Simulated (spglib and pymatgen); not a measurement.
Space group P4/nmm, origin choice 1 (No. 129); a = b = 4.075 Å, c = 9.717 Å, α = β = γ = 90.00°

```
atom  site  symmetry       x       y       z
----  ----  --------  ------  ------  ------
Dy      2c       4mm  0.5000  0.0000  0.2533
Si      2b      -4m2  0.5000  0.5000  0.5000
Si      2c       4mm  0.0000  0.5000  0.1308
Ir      2a      -4m2  0.0000  0.0000  0.0000
Ir      2c       4mm  0.0000  0.5000  0.3711
```

In the conventional cell, repeated periodically, the Dy atom at (0.5000, 0.0000, 0.2533) of the first cell is removed; no atom relaxes.

Task: What space group results, and how do the sites split?

Result: Tetragonal, point group 4mm (order 8, from 16), Pearson symbol tP9. (No energy is implied.) Sites in one of the equivalent settings:

Space group P4mm (No. 99); a = b = 4.0747 Å, c = 9.7174 Å, α = β = γ = 90.00°

| atom | site | symmetry | x | y | z |
|---|---|---|---|---|---|
| Dy | 1a | 4mm | 0.0000 | 0.0000 | 0.7467 |
| Si | 2c | 2mm. | 0.0000 | 0.5000 | 0.5000 |
| Si | 1b | 4mm | 0.5000 | 0.5000 | 0.8692 |
| Si | 1a | 4mm | 0.0000 | 0.0000 | 0.1308 |
| Ir | 2c | 2mm. | 0.0000 | 0.5000 | 0.0000 |
| Ir | 1b | 4mm | 0.5000 | 0.5000 | 0.6289 |
| Ir | 1a | 4mm | 0.0000 | 0.0000 | 0.3711 |

Structure: Materials Project mp-1079089, relaxed with DFT. (spglib and pymatgen; tolerance 0.01 Å.)
